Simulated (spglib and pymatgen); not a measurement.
**YCoC: one structure**

A powder of YCoC is tetragonal.

Simulated powder pattern, Fe Kα, λ = 1.93735 Å (kinematic, ideal powder, no thermal factors, no anomalous dispersion; the 18 strongest lines at most, above 1 %, up to 2θ = 90°):

| 2θ (°) | I/Imax (%) |
|---|---|
| 30.98 | 4.5 |
| 35.10 | 1.2 |
| 44.38 | 47 |
| 45.54 | 100 |
| 56.10 | 3.5 |
| 64.57 | 20 |
| 68.16 | 8.6 |
| 82.54 | 37 |
| 85.03 | 16 |

What lattice and cell parameters give these lines?

Centring P, a = 3.627 Å, b = 3.627 Å, c = 6.915 Å, α = 90.00°, β = 90.00°, γ = 90.00°. Lines: 30.98° (100), 35.10° (101), 44.38° (110), 45.54° (102), 56.10° (112), 64.57° (200), 68.16° (004), 82.54° (212), 85.03° (114). The structure behind the pattern has space group P4₂/mmc (No. 131); the lines alone need not fix it.

The structure is the DFT-relaxed one (GGA, GGA+U or r2SCAN) of Materials Project entry mp-21422. Worked out with spglib and pymatgen to 0.01 Å.
